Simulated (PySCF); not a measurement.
Gas-phase reaction: 2 GaH(CH3)2 + CH3 + CH3CO (acetyl) → 2 Ga(CH3)3 + HCHO (formaldehyde)

Energies from PySCF, thermal terms from the rigid-rotor harmonic-oscillator model, ideal gas at 1 bar. † marks an energy on the PBE0/def2-TZVP geometry and frequencies; other levels use their own. Open shells (unrestricted): CH3 (multiplicity 2), CH3CO (acetyl) (multiplicity 2); the rest are closed-shell singlets. Ga: all electrons, no relativistic terms. GaH(CH3)2: computed as isolated molecules; such fragments, hydroxides, amides, oligomers or adducts are transient or little studied in the gas.

LDA/def2-TZVP† gives ΔH°(298 K) = -388 kJ.

**Question.** What do r2SCAN/def2-TZVP†, PBE/def2-SVP, HF/def2-TZVP† give?

**Answer.** r2SCAN/def2-TZVP†: -311 kJ; PBE/def2-SVP: -330 kJ; HF/def2-TZVP†: -217 kJ. For scale, ΔH°(298 K) is -388 kJ at this level, -346 kJ at ωB97M-V/def2-TZVP†, and runs from -388 to -217 kJ over the 18 levels computed.
